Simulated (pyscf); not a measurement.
water (H₂O) + H₂N–Ti(OH)(OH)–OH -> HO–Ti(OH)(OH)–OH + ammonia (NH₃), a four-centre exchange (singlet surface; H–O, N–Ti broken, O–Ti, H–N formed). Structures and frequencies: ωB97X-D3(BJ)/def2-SVP in PySCF. Energies in eV from the separated reactants.

Small-basis levels: PySCF, no dispersion term, spherical d functions. 

Q: Quick HF/3-21G single points give ΔE‡ = -0.64 eV and ΔE = -0.74 eV. What does ωB97M-D3(BJ)/def2-TZVP give, and how far is the quick result from it?

A: ωB97M-D3(BJ)/def2-TZVP gives ΔE‡ = -0.03 eV and ΔE = -0.62 eV. HF/3-21G lies 0.61 eV under it in the barrier and 0.12 eV under it in the reaction energy, so on this step it does not hold to within 0.13 eV. ωB97M-D3(BJ)/def2-TZVP has limits of its own. On the reactant side the descent ends in a bound adduct, 0.42 eV under the separated species and 0.33 eV under the saddle at ωB97X-D3(BJ)/def2-TZVP. On the product side the descent ends in an adduct with a N–Ti contact (not fully relaxed), 0.65 eV under the separated species and 1.17 eV under the saddle at ωB97X-D3(BJ)/def2-TZVP. At ωB97M-D3(BJ) the saddle lies under the separated reactants, which points to a path from their complex (located at ωB97X-D3(BJ) alone). What is counted as broken (N–Ti) persists as a longer contact in the product adduct; parting that adduct is a step of its own. One saddle was located; it need not be the lowest between these sides.
